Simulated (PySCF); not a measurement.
C₄H₇FO. Atoms are numbered in the order given.

```xyz
13

O     -1.9356    -0.7340     0.7744
C     -0.8701    -0.6846    -0.1207
C      0.5100    -0.7801     0.5374
C      0.9996     0.2594    -0.4702
F      1.8473     1.2213     0.0025
C     -0.4496     0.6789    -0.7151
H     -2.7562    -0.6787     0.2741
H     -0.9766    -1.4432    -0.9204
H      1.0129    -1.7550     0.6017
H      0.4564    -0.3206     1.5359
H      1.4672    -0.1956    -1.3597
H     -0.7194     1.4755    -0.0053
H     -0.7648     0.9565    -1.7315
```

Geometry optimised at PBE0-D3(BJ)/def2-SVP. The structure was generated by enumeration; whether it is a known compound was not checked. One conformer was computed; it need not be the lowest.

The numbers are results of TDA-PBE/def2-SVPD (PySCF 2.14.0), not measurements.

Vertical excitations. 

**Question.** Estimate the UV-visible absorptions. (An estimate is asked for; the answer gives what the named calculation found.)

**Answer.** 
| state | energy (eV) | λ (nm) | f | main pairs |
|---|---|---|---|---|
| S1 | 6.10 | 203 | 0.009 | HOMO→LUMO 100 % |
| S2 | 6.65 | 186 | 0.003 | HOMO→LUMO+1 99 % |
| S3 | 7.14 | 174 | 0.015 | HOMO−1→LUMO 97 % |
| S4 | 7.24 | 171 | 0.002 | HOMO→LUMO+2 71 %, HOMO−2→LUMO 25 % |
| S5 | 7.27 | 171 | 0.015 | HOMO−2→LUMO 64 %, HOMO→LUMO+2 20 %, HOMO→LUMO+3 12 % |
| S6 | 7.31 | 170 | 0.031 | HOMO→LUMO+3 86 % |
| S7 | 7.44 | 167 | 0.005 | HOMO→LUMO+4 95 % |
| S8 | 7.69 | 161 | 0.008 | HOMO−3→LUMO 97 % |
| S9 | 7.77 | 160 | 0.012 | HOMO−1→LUMO+1 99 % |
| S10 | 7.84 | 158 | 0.009 | HOMO−2→LUMO+1 98 % |
| T1 | 5.88 | 211 | 0 | HOMO→LUMO 99 % |
| T2 | 6.53 | 190 | 0 | HOMO→LUMO+1 99 % |
| T3 | 7.05 | 176 | 0 | HOMO→LUMO+2 59 %, HOMO−1→LUMO 29 %, HOMO−2→LUMO 11 % |
| T4 | 7.06 | 176 | 0 | HOMO−1→LUMO 44 %, HOMO→LUMO+2 39 %, HOMO−2→LUMO 14 % |
Triplets are in the Tamm–Dancoff approximation.
